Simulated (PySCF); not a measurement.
Gas-phase reaction: 2 InH + 3 Cl ⇌ InH2Cl + InCl2

Energies from PySCF, thermal terms from the rigid-rotor harmonic-oscillator model, ideal gas at 1 bar. † marks an energy on the PBE0/def2-TZVP geometry and frequencies; other levels use their own. CCSD(T) freezes the core. Open shells (unrestricted): Cl (multiplicity 2, electronic degeneracy 6), InCl2 (multiplicity 2); the rest are closed-shell singlets. Spin-orbit splitting is ignored; it lowers the true energy and changes the entropy of Cl. B3LYP is the form with VWN-RPA correlation. In: scalar-relativistic def2 core potential, no spin-orbit coupling. InH, InH2Cl, InCl2: computed as isolated molecules; such fragments, hydroxides, amides, oligomers or adducts are transient or little studied in the gas. CCSD(T) isn't extrapolated to the basis-set limit; its ΔH°(298 K) is -829.5 kJ in def2-SVP and -885.0 kJ in def2-TZVPP. The harmonic model lacks anharmonicity and excited electronic states, which grow with temperature; levels with a mode under 35 cm⁻¹ are left out. Soft modes under 120 cm⁻¹ make the harmonic entropy rough for InCl2.

ΔH° and ΔS° at 298 K: B3LYP/def2-TZVP† -860 kJ, -330 J/K; BLYP/def2-TZVP† -844 kJ, -330 J/K; CCSD(T)/def2-SVP† -830 kJ, -330 J/K; M06-2X/def2-TZVP† -959 kJ, -330 J/K; PBE/def2-SVP -928 kJ, -327 J/K; PBE/def2-TZVP† -933 kJ, -330 J/K.

Q: With the heat capacities included, give log10 K (1 bar) at 500, 1000, 1400, 1800, 2500 K from B3LYP/def2-TZVP†, BLYP/def2-TZVP†, CCSD(T)/def2-SVP†, M06-2X/def2-TZVP†, PBE/def2-SVP, PBE/def2-TZVP†.

A: 
```
T (K)  B3LYP/def2-TZVP†  BLYP/def2-TZVP†  CCSD(T)/def2-SVP†  M06-2X/def2-TZVP†  PBE/def2-SVP  PBE/def2-TZVP†
-----  ----------------  ---------------  -----------------  -----------------  ------------  --------------
500                72.6             70.9               69.4               82.9          79.8            80.2
1000               27.6             26.7               26.0               32.7          31.3            31.4
1400               14.7             14.1               13.6               18.4          17.4            17.4
1800                7.6              7.1                6.7               10.4           9.7             9.7
2500                0.6              0.2               -0.1                2.6           2.1             2.1
```
